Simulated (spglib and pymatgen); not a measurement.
# PdPb₂F₆: one structure

Space group Cmce (No. 64); a = 16.748 Å, b = 5.909 Å, c = 5.900 Å, α = 90.00°, β = 90.00°, γ = 90.00°

```json
[
 {"atom": "Pd", "site": "4a", "symmetry": "2/m..", "x": "0.0000", "y": "0.0000", "z": "0.0000"},
 {"atom": "Pb", "site": "8d", "symmetry": "2..", "x": "0.3377", "y": "0.0000", "z": "0.0000"},
 {"atom": "F", "site": "8e", "symmetry": ".2.", "x": "0.2500", "y": "0.2578", "z": "0.2500"},
 {"atom": "F", "site": "16g", "symmetry": "1", "x": "0.0849", "y": "0.1655", "z": "0.1663"}
]
```

Task: With the formal charges Pd +2, Pb +2, F -1, give the electrostatic site potentials and the Ewald energy per formula unit.

Result: Ewald energy -88.94 eV per PdPb2F6 (-8582 kJ/mol). Potentials: Pd (4a) -20.18 V, Pb (8d) -18.66 V, F (8e) 9.17 V, F (16g) 11.14 V (zero of potential: the cell average). This is the point-charge term alone, without repulsion, polarisation or covalency.

Coordinates from mp-1209528 of the Materials Project (computed, not measured). Analysis: spglib and pymatgen, 0.01 Å.
